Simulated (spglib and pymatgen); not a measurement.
Film: Sc(FeSn)6, P6/mmm (No. 191), a = b = 5.3675 Å, c = 8.9642 Å, α = β = 90.00°, γ = 120.00°.

Substrate: Pt, Fm-3m (No. 225), a = b = c = 3.9432 Å, α = β = γ = 90.00°; face (110).

Task: How well do low-index faces of Sc(FeSn)6 match Pt (110)? Give a small common cell within about 3 % in length and 1 % in angle.

Result: One answer among several that fit: lattice matching after Zur and McGill, cells up to 250 Å², about 3 % in length and 1 % in angle, strain as put on the film; geometry alone, chemistry at the interface ignored.

| film face | film meshes | substrate meshes | area (Å²) | side 1 (Å) | side 2 (Å) | angle (°) | strain 1 (%) | strain 2 (%) |
|---|---|---|---|---|---|---|---|---|
| (001) | 9 | 20 | 219.9 | 15.77 | 16.02 | 60.5 | -2.0 | -0.5 |
| (100) | none | – | – | – | – | – | – | – |
| (110) | none | – | – | – | – | – | – | – |
| (101) | none | – | – | – | – | – | – | – |

Pt: The structure is the DFT-relaxed one (GGA, GGA+U or r2SCAN) of Materials Project entry mp-126.

Structure: Materials Project mp-1103938, relaxed with DFT. Worked out with spglib and pymatgen to 0.01 Å.
